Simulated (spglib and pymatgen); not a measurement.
```
DyMn12
1.0
   -4.47361     4.47361     2.56787
    4.47361    -4.47361     2.56787
    4.47361     4.47361    -2.56787
Dy Mn
1 12
Cartesian
  0.00000   0.00000   0.00000
  4.47361   2.46549   0.00000
  0.00000   2.00811   2.56787
  2.00811   0.00000   2.56787
  2.46549   4.47361   0.00000
 -2.23680   2.23680   1.28394
  2.23680   2.23680  -1.28394
  2.23680  -2.23680   1.28394
  2.23680   2.23680   1.28394
  0.00000   5.78249   0.00000
  0.00000   3.16472   0.00000
  3.16472   0.00000   0.00000
  5.78249   0.00000   0.00000
```

### Question
Give the reciprocal lattice vectors (with 2π) and the volume of the Brillouin zone.

### Answer
rows in 1/Å:
```
0.0000  0.7023  1.2234
0.7023  0.0000  1.2234
0.7023  0.7023  0.0000
```

Zone volume 1.207 Å⁻³.

### Question
Reduce the Γ-centred 5×5×5 Monkhorst–Pack mesh by symmetry and time reversal: how many points are left?

### Answer
18 of 125.

Structure: Materials Project mp-20656, relaxed with DFT. Worked out with spglib and pymatgen to 0.01 Å.
